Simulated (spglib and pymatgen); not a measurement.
## Ti$_{2}$CN: one structure

Space group R-3m, hexagonal axes (No. 166); a = 3.027 Å, b = 3.027 Å, c = 14.867 Å, α = 90.00°, β = 90.00°, γ = 120.00°

| atom | site | symmetry | x | y | z |
|---|---|---|---|---|---|
| Ti | 6c | 3m | 0.0000 | 0.0000 | 0.2508 |
| C | 3a | -3m | 0.0000 | 0.0000 | 0.0000 |
| N | 3b | -3m | 0.0000 | 0.0000 | 0.5000 |

Task: List the strongest reflections for Cu Kα radiation (λ = 1.54184 Å).

Result: Simulated powder pattern, Cu Kα, λ = 1.54184 Å (kinematic, ideal powder, no thermal factors, no anomalous dispersion; the 30 strongest lines at most, above 1 %, up to 2θ = 90°):

```csv
2θ (°),d (Å),I/Imax (%),hkl
36.26,2.478,19,(0006)
36.34,2.472,57,(0 1 -1 2)
42.18,2.142,100,(1 0 -1 4)
61.13,1.516,28,(0 1 -1 8)
61.24,1.514,28,(1 1 -2 0)
73.19,1.293,6.7,(1 0 -1 10)
73.29,1.292,13,(1 1 -2 6)
73.34,1.291,6.7,(2 0 -2 2)
76.96,1.239,4.3,(0 0 0 12)
77.16,1.236,13,(0 2 -2 4)
```

The structure is the DFT-relaxed one (GGA, GGA+U or r2SCAN) of Materials Project entry mp-1217142. Worked out with spglib and pymatgen to 0.01 Å.
